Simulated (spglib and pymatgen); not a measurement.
```cif
data_Cd2O12Sr4W2
_chemical_formula_sum 'Sr4 Cd2 W2 O12'
_space_group_name_H-M_alt 'P21/c'
_space_group_IT_number 14
_space_group_name_Hall '-P 2ybc'
_cell_length_a 5.73054
_cell_length_b 5.86024
_cell_length_c 9.95336
_cell_angle_alpha 90.000
_cell_angle_beta 125.151
_cell_angle_gamma 90.000
loop_
_space_group_symop_operation_xyz
  'x, y, z'
  '-x, -y, -z'
  '-x, y+1/2, -z+1/2'
  'x, -y+1/2, z+1/2'
loop_
_atom_site_label
_atom_site_type_symbol
_atom_site_symmetry_multiplicity
_atom_site_Wyckoff_symbol
_atom_site_fract_x
_atom_site_fract_y
_atom_site_fract_z
_atom_site_occupancy
Sr1 Sr 4 e 0.73882 0.04447 0.24842 1
Cd1 Cd 2 d 0.50000 0.00000 0.50000 1
W1 W 2 a 0.00000 0.00000 0.00000 1
O1 O 4 e 0.23044 0.26845 0.04774 1
O2 O 4 e 0.30996 0.81331 0.03915 1
O3 O 4 e 0.14555 0.97244 0.22822 1
```

Question: How many optical modes are there at Γ, of which symmetry, and which show in IR and Raman spectra?

Answer: Point group 2/m, 20 atoms in the primitive cell, 60 modes. Γ = 12Ag + 12Bg + 18Au + 18Bu. Acoustic: Au + 2Bu. IR active: 17Au + 16Bu. Raman active: 12Ag + 12Bg. Silent: none. (Labels as in phonopy's character tables, standard setting.)

Coordinates from mp-19014 of the Materials Project (computed, not measured). Analysis: spglib and pymatgen, 0.01 Å.
